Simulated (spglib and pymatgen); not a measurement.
Space group P2₁/c (No. 14); a = 6.9446 Å, b = 9.0156 Å, c = 7.6979 Å, α = γ = 90.00°, β = 115.81°

| atom | site | symmetry | x | y | z |
|---|---|---|---|---|---|
| Na | 4e | 1 | 0.2411 | 0.5807 | 0.2040 |
| Nb | 4e | 1 | 0.2591 | 0.2614 | 0.4781 |
| Ge | 4e | 1 | 0.2458 | 0.9363 | 0.2482 |
| O | 4e | 1 | 0.1548 | 0.0478 | 0.3877 |
| O | 4e | 1 | 0.3578 | 0.0460 | 0.1245 |
| O | 4e | 1 | 0.0464 | 0.8175 | 0.0855 |
| O | 4e | 1 | 0.2534 | 0.3214 | 0.2484 |
| O | 4e | 1 | 0.5622 | 0.3100 | 0.0940 |

Q: With the formal charges Na +1, Nb +5, Ge +4, O -2, give the electrostatic site potentials and the Ewald energy per formula unit.

A: Ewald energy -352.29 eV per NaNbGeO5 (-33991 kJ/mol). Potentials: Na (4e) -14.26 V, Nb (4e) -50.31 V, Ge (4e) -44.16 V, O (4e at 0.155, 0.048, 0.388) 26.05 V, O (4e at 0.358, 0.046, 0.125) 26.52 V, O (4e at 0.046, 0.818, 0.086) 26.62 V, O (4e at 0.253, 0.321, 0.248) 25.34 V, O (4e at 0.562, 0.310, 0.094) 26.51 V (zero of potential: the cell average). This is the point-charge term alone, without repulsion, polarisation or covalency.

Structure: Materials Project mp-17164, relaxed with DFT. Analysis: spglib and pymatgen, 0.01 Å.
